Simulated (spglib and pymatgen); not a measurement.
Simulated powder pattern, Co Kα, λ = 1.79026 Å (kinematic, ideal powder, no thermal factors, no anomalous dispersion; the 14 strongest lines at most, above 1 %, up to 2θ = 90°):

```json
[
 {"2θ (°)": "27.53", "I/Imax (%)": "15"},
 {"2θ (°)": "32.81", "I/Imax (%)": "52"},
 {"2θ (°)": "35.75", "I/Imax (%)": "72"},
 {"2θ (°)": "38.70", "I/Imax (%)": "100"},
 {"2θ (°)": "39.44", "I/Imax (%)": "55"},
 {"2θ (°)": "40.57", "I/Imax (%)": "11"},
 {"2θ (°)": "55.17", "I/Imax (%)": "12"},
 {"2θ (°)": "58.57", "I/Imax (%)": "11"},
 {"2θ (°)": "60.49", "I/Imax (%)": "31"},
 {"2θ (°)": "62.52", "I/Imax (%)": "26"},
 {"2θ (°)": "65.69", "I/Imax (%)": "36"},
 {"2θ (°)": "68.78", "I/Imax (%)": "32"},
 {"2θ (°)": "75.39", "I/Imax (%)": "11"},
 {"2θ (°)": "80.00", "I/Imax (%)": "15"}
]
```

Problem. Which structure gives this pattern?
A. BaGdCo2O5, P4/mmm (No. 123), a = b = 3.8689 Å, c = 7.5816 Å, α = β = γ = 90.00°
B. BaLuCo4O7, P6₃mc (No. 186), a = b = 6.3394 Å, c = 10.3275 Å, α = β = 90.00°, γ = 120.00°
C. BaNd(CoO3)2, P4/mmm (No. 123), a = b = 3.8562 Å, c = 7.9299 Å, α = β = γ = 90.00°
D. BaPr(CoO3)2, P4/mmm (No. 123), a = b = 3.9857 Å, c = 7.6049 Å, α = β = γ = 90.00°

Solution. B, BaLuCo4O7, P6₃mc (No. 186), a = b = 6.3394 Å, c = 10.3275 Å, α = β = 90.00°, γ = 120.00°

Other candidates: BaGdCo2O5, DFT-relaxed, Materials Project mp-1080062; BaNd(CoO3)2, DFT-relaxed, Materials Project mp-555635; BaPr(CoO3)2, DFT-relaxed, Materials Project mp-22751.

Structure: Materials Project mp-16868, relaxed with DFT. Worked out with spglib and pymatgen to 0.01 Å.
